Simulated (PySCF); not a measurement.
Gas-phase reaction: 2 B(CH3)3 ⇌ 2 B + 2 C3H4 (propyne) + 5 H2

Energies from PySCF, thermal terms from the rigid-rotor harmonic-oscillator model, ideal gas at 1 bar. † marks an energy on the PBE0/def2-TZVP geometry and frequencies; other levels use their own. MP2 and CCSD(T) freeze the core. Open shells (unrestricted): B (multiplicity 2); the rest are closed-shell singlets. Spin-orbit splitting is ignored; it lowers the true energy and changes the entropy of B. MP2 isn't extrapolated to the basis-set limit. CCSD(T) isn't extrapolated to the basis-set limit.

```tsv
level	ΔH°(298 K), kJ
BLYP/def2-TZVP†	1646
CCSD(T)/def2-SVP†	1738
M06-2X/def2-TZVP†	___
MP2/def2-TZVPP†	1768
PBE/def2-SVP	___
PBE/def2-TZVP†	___
r2SCAN/def2-TZVP†	1832
LDA/def2-TZVP†	2085
ωB97X-V/def2-TZVP†	___
```

**Question.** Fill in the missing entries.

**Answer.** 
- M06-2X/def2-TZVP†, ΔH°(298 K), kJ: 1773
- PBE/def2-SVP, ΔH°(298 K), kJ: 1890
- PBE/def2-TZVP†, ΔH°(298 K), kJ: 1815
- ωB97X-V/def2-TZVP†, ΔH°(298 K), kJ: 1825
